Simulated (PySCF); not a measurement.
Gas-phase reaction: 2 PH2 + 5 O2 ⇌ 2 PO + 4 HO2

Method: PySCF energies plus ideal-gas RRHO corrections (1 bar). † marks an energy on the PBE0/def2-TZVP geometry and frequencies; other levels use their own. MP2 freezes the core. Open shells (unrestricted): PH2 (multiplicity 2), O2 (multiplicity 3), PO (multiplicity 2, electronic degeneracy 4), HO2 (multiplicity 2). Spin-orbit splitting is ignored; it lowers the true energy and changes the entropy of PO. PH2: computed as isolated molecules; such fragments, hydroxides, amides, oligomers or adducts are transient or little studied in the gas. MP2 isn't extrapolated to the basis-set limit; its ΔH°(298 K) is 4.4 kJ in def2-SVP and -176.5 kJ in def2-TZVPP. The harmonic model lacks anharmonicity and excited electronic states, which grow with temperature; levels with a mode under 35 cm⁻¹ are left out.

ΔH° and ΔS° at 298 K: M06-2X/def2-TZVP† -208 kJ, -88 J/K; MP2/def2-SVP† 4 kJ, -88 J/K; MP2/def2-TZVPP† -176 kJ, -88 J/K; PBE/def2-SVP -72 kJ, -87 J/K; PBE/def2-TZVP† -186 kJ, -88 J/K.

Problem. With the heat capacities included, give log10 K (1 bar) at 500, 600, 1200, 1800, 2000 K from M06-2X/def2-TZVP†, MP2/def2-SVP†, MP2/def2-TZVPP†, PBE/def2-SVP, PBE/def2-TZVP†.

Solution. 
| T (K) | M06-2X/def2-TZVP† | MP2/def2-SVP† | MP2/def2-TZVPP† | PBE/def2-SVP | PBE/def2-TZVP† |
|---|---|---|---|---|---|
| 500 | 17.1 | -5.1 | 13.8 | 2.9 | 14.8 |
| 600 | 13.4 | -5.1 | 10.6 | 1.6 | 11.5 |
| 1200 | 4.1 | -5.1 | 2.7 | -1.7 | 3.2 |
| 1800 | 1.0 | -5.2 | 0.0 | -2.9 | 0.3 |
| 2000 | 0.3 | -5.2 | -0.5 | -3.1 | -0.2 |
